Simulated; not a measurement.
# Ta2NO2 MXene monolayer in a perpendicular field

Aim: how the Ta2NO2 MXene monolayer screens a field along its normal, and what the field does to its bands. A positive field points along +c.

Method: plane-wave DFT, PBE-D3(BJ), built-in PAW.

**1. Starting point**

The cell holds 5 atoms: 2 O, 2 Ta and 1 N. Cell: a = 3.155 Å, b = 3.155 Å, c = 40.822 Å, α = 90.0°, β = 90.0°, γ = 120.0°. Vacuum lies along c.

**2. Relaxation**

The starting cell is a guess, so the in-plane lattice and the atoms are relaxed first, with the slab cut off from its images along the normal.

File input.yaml:

```yaml
crystal:
  lattice:
    - [3.15458, 0.0, 0.0]
    - [-1.57729, 2.7319464183, 0.0]
    - [0.0, 0.0, 40.8216887729]
  atoms:
    - { symbol: O, position: [0.3333333333, 0.6666666667, 0.4397172322] }
    - { symbol: Ta, position: [0.6666666667, 0.3333333333, 0.4695085319], spin: 1.0 }
    - { symbol: "N", position: [0.0, 0.0, 0.5] }
    - { symbol: Ta, position: [0.3333333333, 0.6666666667, 0.5304914681], spin: 1.0 }
    - { symbol: O, position: [0.6666666667, 0.3333333333, 0.5602827678] }
  periodic: [true, true, false]
magnetization:
  spin_polarized: true
kpoints:
  mp_grid: { grid: [12, 12, 1] }
hamiltonian:
  xc: pbe
  dispersion: d3bj
scf:
  occupations: { method: fermi_dirac, width: 0.05 }
  convergence: { dr2_threshold: 1.0e-09 }
relax:
  f_tol: 0.004
  max_steps: 90
  cell: {}
output:
  write_potential: true
  write_density: true
  volumetric_format: npy
```

Launch:

```
dft run input.yaml --threads 2 --pin off --max-ram 3072MiB --backend cpu --events-out ev --progress --plain --runs-dir out
```

Numbers of over 12 decimals in the logs are rounded to 6 here.

Log:

```text
Warning: relax.cell: scf.convergence.dr2_threshold = 1e-9 eV is looser than the 2.24560853062e-10 eV advised for a relaxation that steers and ends on the stress (1e-10 eV for each atom of the cell: 5, times the square of relax.cell.stress_2d_tol = 0.05 N/m over 14.9 Å (the atoms' height at the walk's start and 5 Å past either face), 3.351e-2 GPa, over a crystal's default 0.05). What an SCF threshold leaves in a stress goes as its square root, and in the free energy as the threshold itself, and one threshold admits the most on a small cell: [figures from the program's tests cut] Set scf.convergence.dr2_threshold to 2.24560853062e-10 eV or tighter. [rest of the remark cut]
Engine: dft, aarch64-unknown-linux-gnu
Pseudopotentials: kind: paw
Pseudopotential: O, paw, valence charge 6, recommended cutoff 420 eV (normal), O.paw
Pseudopotential: Ta, paw, valence charge 13, recommended cutoff 420 eV (normal), Ta.paw
Pseudopotential: N, paw, valence charge 5, recommended cutoff 420 eV (normal), N.paw
Functional definition: PBE
  parameter kappa = 0.804
  parameter beta = 0.066725
  exchange = pbe_x(kappa = kappa, mu = beta*pi^2/3)
  correlation = pbe_c(beta = beta)
Crystal: 5 atoms, lattice volume = 351.807 Å³
Basis set: ecut = 420 eV, 6797 PW (Γ), exchange–correlation on 48×48×576 points (8 copies of the dense FFT grid, shifted against one another)
Bands: 28, of which v1, the nominal top of the filled ones, is band 22 counted from 1 (21 counted from 0)
Symmetry: 12 space group operations
Space group: P-3m1 (ITA 164), of the structure as read, at distance tolerance 7.1e-5 Å
Magnetic group: BNS 164.85 (UNI 1315), of the structure as read, at distance tolerance 7.1e-5 Å
k-points: 19 of 144
Non-local potential: O, projectors of the file, l = 0: 2, l = 1: 2, l = 2: 1
Non-local potential: Ta, projectors of the file, l = 0: 3, l = 1: 2, l = 2: 2, l = 3: 1
Non-local potential: N, projectors of the file, l = 0: 2, l = 1: 2, l = 2: 1
PAW form: soft (Blöchl's): semilocal exchange-correlation on the pseudo side does not see the compensation charge
PAW one-centre angular grid: O, 110 points (default); XC on 64 Gauss nodes
PAW one-centre angular grid: Ta, 590 points (default); XC on 64 Gauss nodes
PAW one-centre angular grid: N, 110 points (default); XC on 64 Gauss nodes
Initial density: superposition of atomic densities (neutral atoms: chi_scale 0, normalization atom)
Starting moments: Σ|m| = 2 μB on 2 of 5 sites
Initial wavefunctions: pseudopotential atomic-orbital guess
Functional: x = pbe(κ = 0.804, μ = 0.219515), c = pbe(β = 0.066725)
SCF iter   1: F=—  HF=-21392.344456 eV  |F-HF|=—  |Δ(HF+E_count)|=         —  Δρ=3.48e-2 (↑3.48e-2 ↓3.23e-2)  dr2=1.88e1  dr2_m=1.60e-1  M=0.575 μB ∫|m|=0.711 μB  β_m=0.30  ethr=3.10e-3  ⟨swp⟩=14.3  Hψ=7875  notcnv=0
Mixer restart at iter 1: flushing history
preconditioner: auto → LDOS  [metal: Δε(μ)=0.030 eV  Ē_g=11.864 eV  σ=0.050 eV  W_gap=0.15  n_scr=24 (ndim 8)  ℏωp=10.3 eV  f_vac=0.800  D(μ)=1.48/eV (n_scr^D=10)]
spin=Collinear: LDOS preconditioning applied to the charge; magnetization (m = ρ↑ − ρ↓) channel mixes plain (no charge-response kernel on spin).
SCF iter   2: F=—  HF=-21388.912428 eV  |F-HF|=—  |Δ(HF+E_count)|=    3.43e0  Δρ=1.75e-2 (↑1.75e-2 ↓1.48e-2)  dr2=4.43e0  dr2_m=9.88e-2  M=0.414 μB ∫|m|=0.579 μB  β_m=0.43  ethr=3.10e-3  ⟨swp⟩=4.8  Hψ=3011  notcnv=0  defer=33
SCF iter   3: F=—  HF=-21388.055013 eV  |F-HF|=—  |Δ(HF+E_count)|=   8.57e-1  Δρ=5.71e-3 (↑5.71e-3 ↓5.02e-3)  dr2=1.49e-1  dr2_m=2.48e-2  M=0.230 μB ∫|m|=0.368 μB  β_m=0.59  ethr=3.10e-3  ⟨swp⟩=4.9  Hψ=3012  notcnv=0  defer=34
SCF iter   4: F=—  HF=-21388.154802 eV  |F-HF|=—  |Δ(HF+E_count)|=         —  Δρ=2.39e-3 (↑2.39e-3 ↓1.48e-3)  dr2=1.98e-2  dr2_m=9.11e-3  M=0.049 μB ∫|m|=0.107 μB  β_m=0.59  ethr=3.48e-4  ⟨swp⟩=3.6  Hψ=2548  notcnv=0  defer=34
SCF iter   5: F=—  HF=-21388.154826 eV  |F-HF|=—  |Δ(HF+E_count)|=   2.38e-5  Δρ=7.75e-4 (↑7.75e-4 ↓7.48e-4)  dr2=2.20e-4  dr2_m=1.74e-3  M=0.023 μB ∫|m|=0.057 μB  β_m=0.75  ethr=4.60e-5  ⟨swp⟩=3.8  Hψ=2695  notcnv=0  defer=33
SCF iter   6: F=—  HF=-21388.156099 eV  |F-HF|=—  |Δ(HF+E_count)|=   1.27e-3  Δρ=2.29e-4 (↑2.29e-4 ↓2.29e-4)  dr2=1.31e-4  dr2_m=1.49e-4  M=0.006 μB ∫|m|=0.018 μB  β_m=0.84  ethr=5.12e-7  ⟨swp⟩=4.5  Hψ=3010  notcnv=0  defer=34
SCF iter   7: F=—  HF=-21388.156189 eV  |F-HF|=—  |Δ(HF+E_count)|=   9.05e-5  Δρ=4.97e-5 (↑4.53e-5 ↓4.97e-5)  dr2=2.32e-5  dr2_m=4.85e-6  M=0.000 μB ∫|m|=0.003 μB  β_m=0.85  ethr=3.04e-7  ⟨swp⟩=3.6  Hψ=2566  notcnv=0  defer=34
SCF iter   8: F=—  HF=-21388.156200 eV  |F-HF|=—  |Δ(HF+E_count)|=   1.03e-5  Δρ=1.44e-5 (↑1.17e-5 ↓1.44e-5)  dr2=1.10e-6  dr2_m=2.89e-7  M=-0.000 μB ∫|m|=0.001 μB  β_m=0.89  ethr=5.40e-8  ⟨swp⟩=3.6  Hψ=2458  notcnv=0  defer=34
SCF iter   9: F=—  HF=-21388.156200 eV  |F-HF|=—  |Δ(HF+E_count)|=   6.30e-7  Δρ=4.58e-6 (↑3.82e-6 ↓4.58e-6)  dr2=2.60e-7  dr2_m=8.59e-9  M=-0.000 μB ∫|m|=0.000 μB  β_m=0.78  ethr=2.56e-9  ⟨swp⟩=4.2  Hψ=2847  notcnv=0  defer=34
SCF iter  10: F=—  HF=-21388.156200 eV  |F-HF|=—  |Δ(HF+E_count)|=   1.44e-7  Δρ=1.34e-6 (↑1.07e-6 ↓1.34e-6)  dr2=1.34e-8  dr2_m=2.79e-9  M=-0.000 μB ∫|m|=0.000 μB  β_m=0.89  ethr=6.04e-10  ⟨swp⟩=3.4  Hψ=2284  notcnv=0  defer=34
SCF iter  11: F=—  HF=-21388.156200 eV  |F-HF|=—  |Δ(HF+E_count)|=   1.31e-7  Δρ=2.48e-7 (↑2.15e-7 ↓2.48e-7)  dr2=2.56e-10  dr2_m=1.03e-10  M=-0.000 μB ∫|m|=0.000 μB  β_m=0.91  ethr=3.12e-11  ⟨swp⟩=3.6  Hψ=2525  notcnv=0  defer=34
SCF iter  12: F=-21388.156200 eV  HF=-21388.156200 eV  |F-HF|=2.18e-11  |Δ(HF+E_count)|=   3.06e-9  Δρ=5.47e-8 (↑5.47e-8 ↓5.27e-8)  dr2=2.47e-11  dr2_m=4.09e-12  M=-0.000 μB ∫|m|=0.000 μB  ethr=1.00e-12  ⟨swp⟩=9.2  Hψ=9157  notcnv=0
WARN: the starting moments were not kept: the SCF closed with an absolute magnetisation of 3.3e-6 μB, where they sum to 2 μB in size (2 sites). That is at most 0.1 of that sum. Measured as dr2_m measures the in/out step, that magnetisation stands 1.1e-12 eV from none, at or under the dr2_threshold of 1.0e-9 eV: it is no larger than a step whose dr2_m would equal this threshold. The system may hold no moment; this SCF [...]
SCF 1 converged in 12 iterations: F = -21388.156200 eV  dr2 = 2.47e-11
  greatest PAW one-centre occupation: 0.999 electrons in one spin orbital (limit 2), on the Ta atom at site 3 (counted from 0), in its partial waves of l = 0
[...]
relax step   5: F+E_penalty+E_count = -21388.64763792 eV  Δ(F+E_penalty+E_count) = -2.346e-5 eV  max|allowed force component| = 5.517e-4 eV/Å  Δτ_max = 0.0002 Å  P = -0.001 N/m  Ω = 343.853 Å³  energy of the carried Pulay correction = +5.281e-3 eV  fix = [c, alpha, beta]  reactions: c -0.000 N/m  (5 SCF iters, accepted)
[...]
relax step   6: F+E_penalty+E_count = -21388.64316754 eV  Δ(F+E_penalty+E_count) = +4.470e-3 eV  max|allowed force component| = 3.078e-4 eV/Å  Δτ_max = 0.0000 Å  P = -0.121 N/m  Ω = 343.853 Å³  fix = [c, alpha, beta]  reactions: c -0.000 N/m  stress off target by 1.21e-1 N/m on what of the cell is left free  SCF on the basis re-selected at this cell (its energy is not comparable with the rows above)  (5 SCF iters)
[...]
relax step   7: F+E_penalty+E_count = -21388.64333652 eV  Δ(F+E_penalty+E_count) = -1.690e-4 eV  max|allowed force component| = 6.676e-5 eV/Å  Δτ_max = 0.0008 Å  P = -0.004 N/m  Ω = 343.630 Å³  energy of the carried Pulay correction = +1.476e-4 eV  fix = [c, alpha, beta]  reactions: c -0.000 N/m  (6 SCF iters, accepted)
iter 1 solved again at ethr=4.16e-7 eV; its pass at ethr=3.10e-3 eV (dr2=1.79e-4 eV) is discarded
SCF iter   1: F=—  HF=-21388.643166 eV  |F-HF|=—  |Δ(HF+E_count)|=         —  Δρ=1.35e-6 (↑1.34e-6 ↓1.35e-6)  dr2=6.38e-9  dr2_m=7.35e-12  M=0.000 μB ∫|m|=0.000 μB  β_m=0.65  ethr=4.16e-7  ⟨swp⟩=7.0  Hψ=14454  notcnv=0
eigensolver tolerance schedule: the retry pair's looser diagonalisation over-reported the residual by 28039.61 of it (diagonalisation noise at an unbounded share of the residual, at the tolerance the schedule requests for it); recorded, not acted on — ethr = c·dr2/N_el stays at c = 1.0e-1
preconditioner: auto → LDOS  [metal: Δε(μ)=0.035 eV  Ē_g=11.013 eV  σ=0.050 eV  W_gap=0.17  n_scr=22 (ndim 8)  ℏωp=10.4 eV  f_vac=0.816  D(μ)=2.04/eV (n_scr^D=12)]
spin=Collinear: LDOS preconditioning applied to the charge; magnetization (m = ρ↑ − ρ↓) channel mixes plain (no charge-response kernel on spin).
SCF iter   2: F=—  HF=-21388.643159 eV  |F-HF|=—  |Δ(HF+E_count)|=   7.60e-6  Δρ=6.71e-7 (↑6.71e-7 ↓6.60e-7)  dr2=3.75e-9  dr2_m=2.28e-12  M=0.000 μB ∫|m|=0.000 μB  β_m=0.42  ethr=1.48e-11  ⟨swp⟩=7.9  Hψ=5463  notcnv=0
SCF iter   3: F=—  HF=-21388.643159 eV  |F-HF|=—  |Δ(HF+E_count)|=   1.06e-9  Δρ=4.69e-7 (↑4.69e-7 ↓4.63e-7)  dr2=9.99e-10  dr2_m=1.74e-12  M=0.000 μB ∫|m|=0.000 μB  β_m=0.71  ethr=8.71e-12  ⟨swp⟩=2.6  Hψ=1554  notcnv=0
SCF iter   4: F=-21388.643159 eV  HF=-21388.643159 eV  |F-HF|=2.91e-11  |Δ(HF+E_count)|=  3.93e-10  Δρ=1.88e-7 (↑1.86e-7 ↓1.88e-7)  dr2=3.69e-10  dr2_m=5.56e-14  M=0.000 μB ∫|m|=0.000 μB  ethr=2.32e-12  ⟨swp⟩=17.6  Hψ=11077  notcnv=0
the starting moments were not kept: the SCF closed with an absolute magnetisation of 4.8e-7 μB, where they sum to 2 μB in size (2 sites). That is at most 0.1 of that sum. Measured as dr2_m measures the in/out step, that magnetisation stands 2.0e-14 eV from none, at or under the dr2_threshold of 1.0e-9 eV: it is no larger than a step whose dr2_m would equal this threshold.
SCF 8 converged in 4 iterations: F = -21388.643159 eV  dr2 = 3.69e-10
relax step   8: F+E_penalty+E_count = -21388.64315851 eV  Δ(F+E_penalty+E_count) = +1.780e-4 eV  max|allowed force component| = 5.982e-5 eV/Å  Δτ_max = 0.0000 Å  P = -0.006 N/m  Ω = 343.630 Å³  fix = [c, alpha, beta]  reactions: c -0.000 N/m  stress off target by 5.92e-3 N/m on what of the cell is left free  SCF on the basis re-selected at this cell (its energy is not comparable with the rows above)  (4 SCF iters)
basis re-selected at this cell: Δ(F+E_penalty+E_count) = +1.780e-4 eV, ΔP = -0.002 N/m vs the last step (what re-selecting the basis moved, of the pressure what is left beyond the Pulay correction that the steps carried, after the strain that the cell walked since its last selection, with what the two solves' SCF thresholds leave and, on support functions, any second-order correction that the steps lacked; it is no m [...]
WARN: The output density's exchange-correlation potential varies sharply where the density is thin. Do not read a vacuum level from v_tot or v_xc, or from such a field of the output density. On a cell that repeats whose density bears no net charge and no dipole along the vacuum's axis use v_es (v_loc + v_h of the components); under efield.dipole_correction with no amplitude use v_es + v_field, which holds any externa [...]
SCF converged after 4 iterations
Magnetization: 0.0000 μB (21.5000 up, 21.5000 down)
Absolute magnetization: 0.0000 μB (∫|ρ↑−ρ↓|, with the PAW one-centre terms)
Spin contamination: 0.0000 ħ² per cell (⟨S²⟩ above its minimum at these occupations)
Per-site moments (μB) at R_I (Å): [(-1.890463474647126e-8, 0.867615), (7.475982195807571e-8, 0.867615), (-2.871693763023867e-8, 0.890549), (7.475982194843705e-8, 0.867615), (-1.8904634777380467e-8, 0.867615)]
Free energy (F): -21388.643159 eV
Harris-Foulkes:  -21388.643159 eV  (|F-HF|=2.91e-11)
Internal energy: -21388.627794 eV  (E = F + TS)
E sigma→0 (E₀):  -21388.635476 eV
Entropy (-TS):   -0.015365 eV (-3.073 meV/atom)
Fermi energy:    -5.228643 eV
--- Per-component energies (eV) ---
  E_band       = -1165.610697
  E_kinetic    = 1217.275222
  E_local      = -168298.534504  (includes V_loc(G=0)·N_el)
  E_nonlocal   = 170.113982
  E_hartree    = 83368.738401
  E_xc         = -646.188789
  E_vxc        = -674.978867  (∫ρ·V_xc dr)
  E_paw        = -17236.993650  (= ΣΔE_a)
  E_vpaw       = -316.971359  (= ΣTr[D̂ρ^β])
  E_aug_tail   = 0.005341  (compensation charges beyond the density's cutoff)
  E_ewald      = 80038.136111
  E_disp       = -1.179908  (pairwise vdW)
  E_smearing   = -0.015365  (= −TS)
  E_closure    = -0.000000  (closes the sum)
  Σ components = -21388.643159   (vs F -21388.643159, Δ=0.00e0)
--- Forces (eV/Å), atoms counted from 1 ---
  atom   1  O      0.00000000    -0.00000000    -0.00002276
  atom   2  Ta     0.00000000    -0.00000000    -0.00005982
  atom   3  N      0.00000000     0.00000000     0.00000000
  atom   4  Ta     0.00000000     0.00000000     0.00005982
  atom   5  O     -0.00000000     0.00000000     0.00002276
  max |Σ_I F_I| component: 4.63e-18 eV/Å
--- 2D stress c σ (N/m, compression-positive) ---
       -0.005915       0.000000      -0.000000
        0.000000      -0.005915      -0.000000
       -0.000000      -0.000000      -0.000000
  P = ½ c Tr σ = -0.0059 N/m
--- Band table (eV; the first three rows and the last of 38) ---
  k-point 0 ↑: bands = [... 18 lower, -9.1031, -9.1031, -6.5030, -6.5030, -5.6510, -3.8653, -3.8653, -3.3177, ... 2 higher]
  k-point 1 ↑: bands = [... 18 lower, -9.3328, -9.0923, -6.4950, -6.2083, -5.6094, -3.7749, -3.7586, -3.2615, ... 2 higher]
  k-point 2 ↑: bands = [... 18 lower, -9.7300, -9.0057, -6.8066, -5.6045, -5.2430, -3.6014, -3.4479, -3.0789, ... 2 higher]
  k-point 18 ↓: bands = [... 18 lower, -10.1200, -10.1200, -5.1836, -5.1596, -5.1596, -2.7620, -2.6533, -2.6533, ... 2 higher]
  the weakly bound empty levels are not read free of the cell's end (no_gap_told)
--- Relaxed structure (6 steps of the walk, 6 accepted, 2 SCFs on fresh bases) ---
  F+E_penalty+E_count = -21388.64315851 eV   max|allowed force component| = 5.982e-5 eV/Å   (the final SCF, on the basis selected at the relaxed cell)
  cell:  # Å, volume = 343.6297 Å³
    - [3.117701, 0, 0]
    - [-1.558851, 2.700009, 0]
    - [0, 0, 40.8216887729]
  atoms:
    - { symbol: O, position: [0.333333, 0.666667, 0.444146] }
    - { symbol: Ta, position: [0.666667, 0.333333, 0.470800] }
    - { symbol: N, position: [0, 0, 0.5] }
    - { symbol: Ta, position: [0.333333, 0.666667, 0.529200] }
    - { symbol: O, position: [0.666667, 0.333333, 0.555854] }
```

Wall time 2.2 min (2 threads of Arm Neoverse V1, shared host); peak memory 0.78 GiB.

Step by step:

```csv
step,energy less that of the first step (eV),largest force component (eV/Å),volume (Å³)
1,0.0000,2.2726,351.81
2,-0.4869,0.0900,346.33
3,-0.4913,0.1219,343.24
4,-0.4914,0.0086,343.88
5,-0.4914,0.0006,343.85
6*,-0.4870,0.0003,343.85
7,-0.4871,0.0001,343.63
8*,-0.4870,0.0001,343.63
```

Relaxation steps marked * repeat the geometry before them on a plane-wave basis chosen anew for their cell, so energy and pressure can jump there.

The run keeps the 12 symmetry operations that it works with, so distortions that break them were not tested.

```csv
cell as run,before,after,change
a (Å),3.155,3.118,-1.2 %
b (Å),3.155,3.118,-1.2 %
```

The atoms that moved most (Å, along periodic axes as changes of fractional coordinates times the final cell, across vacuum about the mean position):

```csv
atom,dx,dy,dz,length
O5,0.000,0.000,-0.181,0.181
O1,0.000,0.000,0.181,0.181
Ta4,0.000,0.000,-0.053,0.053
Ta2,0.000,0.000,0.053,0.053
```

Final coordinates:

```xyz
5
Lattice="3.1177 0.0000 0.0000 -1.5589 2.7000 0.0000 0.0000 0.0000 40.8217" Properties=species:S:1:pos:R:3
O     0.0000    1.8000   18.1308
Ta    1.5589    0.9000   19.2188
N     0.0000    0.0000   20.4108
Ta    0.0000    1.8000   21.6028
O     1.5589    0.9000   22.6909
```

This step gave:

| Quantity | Value |
| --- | --- |
| energy at zero smearing | -21388.6355 eV |

The lattice constant a goes from 3.155 to 3.118 Å.

(Part 1 of 2 ends here.)

[Logs are printed without paths, hosts, clocks, repeated set-up lines and the standing remarks that a program may print on its own settings, such as how far it seeks lower states.]

[Hosts, paths, dates, database ids (printed as entryN), source tags and the programs' standing remarks are cut or masked in the printed files.]

[Maps of the electrostatic potential energy from the program leave out the sawtooth potential of an applied field or a dipole correction, so their vacuum need not be flat; planar profiles and work functions include it.]
